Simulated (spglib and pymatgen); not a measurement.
```cif
data_Co4O12Tb4
_chemical_formula_sum 'Tb4 Co4 O12'
_space_group_name_H-M_alt 'Pnma'
_space_group_IT_number 62
_space_group_name_Hall '-P 2ac 2n'
_cell_length_a 5.40980
_cell_length_b 7.38392
_cell_length_c 5.14811
_cell_angle_alpha 90.000
_cell_angle_beta 90.000
_cell_angle_gamma 90.000
loop_
_atom_site_label
_atom_site_type_symbol
_atom_site_symmetry_multiplicity
_atom_site_Wyckoff_symbol
_atom_site_fract_x
_atom_site_fract_y
_atom_site_fract_z
_atom_site_occupancy
Tb1 Tb 4 c 0.06773 0.25000 0.98257 1
Co1 Co 4 b 0.00000 0.00000 0.50000 1
O1 O 4 c 0.47651 0.25000 0.09408 1
O2 O 8 d 0.20074 0.54770 0.19576 1
```

Problem. With the formal charges Tb +3, Co +3, O -2, give the electrostatic site potentials and the Ewald energy per formula unit.

Solution. Ewald energy -173.20 eV per TbCoO3 (-16711 kJ/mol). Potentials: Tb (4c) -30.52 V, Co (4b) -37.55 V, O (4c) 23.94 V, O (8d) 23.57 V (zero of potential: the cell average). This is the point-charge term alone, without repulsion, polarisation or covalency.

Structure: Materials Project mp-19802, relaxed with DFT. Worked out with spglib and pymatgen to 0.01 Å.
